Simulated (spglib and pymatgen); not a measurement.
Space group P2₁3 (No. 198); a = 6.637 Å, b = 6.637 Å, c = 6.637 Å, α = 90.00°, β = 90.00°, γ = 90.00°

```json
[
 {"atom": "Sb", "site": "4a", "symmetry": ".3.", "x": "0.3736", "y": "0.3736", "z": "0.3736"},
 {"atom": "Bi", "site": "4a", "symmetry": ".3.", "x": "0.6277", "y": "0.6277", "z": "0.6277"},
 {"atom": "Pt", "site": "4a", "symmetry": ".3.", "x": "0.9906", "y": "0.9906", "z": "0.9906"}
]
```

In the conventional cell, repeated periodically, the Bi atom at (0.6277, 0.6277, 0.6277) of the first cell is removed; no atom relaxes.

Question: What space group results, and how do the sites split?

Answer: Trigonal, point group 3 (order 3, from 12), Pearson symbol hR11. (No energy is implied.) Sites in one of the equivalent settings:

Space group R3, hexagonal axes (No. 146); a = b = 9.386 Å, c = 11.496 Å, α = β = 90.00°, γ = 120.00°

| atom | site | symmetry | x | y | z |
|---|---|---|---|---|---|
| Sb | 9b | 1 | 0.4176 | 0.0824 | 0.2088 |
| Sb | 3a | 3. | 0.0000 | 0.0000 | 0.3736 |
| Bi | 9b | 1 | 0.2482 | 0.2518 | 0.1241 |
| Pt | 9b | 1 | 0.0063 | 0.4937 | 0.0031 |
| Pt | 3a | 3. | 0.0000 | 0.0000 | 0.9906 |

Coordinates from mp-1227441 of the Materials Project (computed, not measured). By spglib and pymatgen, symprec 0.01 Å.
